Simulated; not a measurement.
Bond length: PBE against PBE0 for 8 species with O–H bonds (Å; each level at its own relaxed geometries; where no basis is named, def2-TZVP; DFT functionals carry a dispersion term only where D3 is named).

```csv
species,quantity,PBE,PBE0,PBE − PBE0
"acetic acid, singlet",mean O–H bond,0.980,0.967,+0.013
"SiF(OH)3, singlet",mean O–H bond,0.969,0.958,+0.011
"GaCl(OH)2, singlet",mean O–H bond,0.973,0.960,+0.012
"[GeH5O4]+ (SMILES [OH][Ge]([OH])([OH])[OH2+]), singlet",mean O–H bond,0.979,0.967,+0.012
"Al(Me)3(OH2), singlet",mean O–H bond,0.975,0.964,+0.012
"F2H2O2Si (SMILES O[Si](O)(F)F), singlet",mean O–H bond,0.969,0.958,+0.011
"boric acid (SMILES OB(O)O), singlet",mean O–H bond,0.971,0.960,+0.011
"Si(OH)4 (SMILES O[Si](O)(O)O), singlet",mean O–H bond,0.970,0.958,+0.012
```

Over these rows PBE lies above PBE0 in 8 and below it in 0. Mean signed difference +0.012 Å (median +0.012), mean absolute 0.012 Å. Range: +0.011 (SiF(OH)3, singlet) to +0.013 (acetic acid, singlet); nearest: SiF(OH)3, singlet; F2H2O2Si (SMILES O[Si](O)(F)F), singlet; boric acid (SMILES OB(O)O), singlet.

PBE0 is itself an approximate functional, so these are differences between two approximations. How the rows were picked: each rests on the lowest structure that PBE0 found for a species, here main-group singlets alone whose bonds of this kind lie within 0.06 Å of each other, and only if it has the bonds drawn (isomer and cluster sets apart). 16 such values of this class stand on points that pass the checks (modes over 15 cm⁻¹, clear bonding, no singlet with degenerate open orbitals and, where defined, T1 under 0.022 for singlets or 0.03 for open shells and <S²> within 0.1 of the pure value); species with a large T1 in CCSD(T) are not taken. For 14 of them PBE reaches like points (same bonds, angles within 12°, torsions within 30°, angle sums at three-coordinate atoms within 8°) that pass too; the other 2 are left out, so the spread may be understated. These 8, one a species, are a random draw from those not tabulated elsewhere. Differences are taken before rounding.
